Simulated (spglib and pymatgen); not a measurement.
## GdSi$_{3}$Ir: one structure

This cell was written in a non-standard basis with a shifted origin.

```
CELL_PARAMETERS angstrom
     -0.32221     0.92780     4.09559
      5.66009    -2.54539    -5.47477
      3.64049     7.39127     0.77758
ATOMIC_POSITIONS crystal
  Gd 0.96090 0.08423 0.55946
  Gd 0.96090 0.58423 0.05946
  Ir 0.65188 0.10247 0.23220
  Ir 0.65188 0.60247 0.73220
  Si 0.92946 0.93565 0.17660
  Si 0.12922 0.96047 0.85154
  Si 0.92946 0.68565 0.42660
  Si 0.92946 0.43565 0.67660
  Si 0.12922 0.46047 0.35154
  Si 0.92946 0.18565 0.92660
```

**Question.** Find the space group, the conventional cell and the occupied Wyckoff positions.

**Answer.** Tetragonal, point group 4mm, Pearson symbol tI10; the primitive cell holds 5 atoms. Sites, in one of the equivalent choices of origin:

Space group I4mm (No. 107); a = b = 4.212 Å, c = 9.827 Å, α = β = γ = 90.00°

```tsv
atom	site	symmetry	x	y	z
Gd	2a	4mm	0.0000	0.0000	0.0007
Si	2a	4mm	0.0000	0.0000	0.5848
Si	4b	2mm.	0.0000	0.5000	0.2349
Ir	2a	4mm	0.0000	0.0000	0.3461
```

Structure: Materials Project mp-1069477, relaxed with DFT. Analysis: spglib and pymatgen, 0.01 Å.
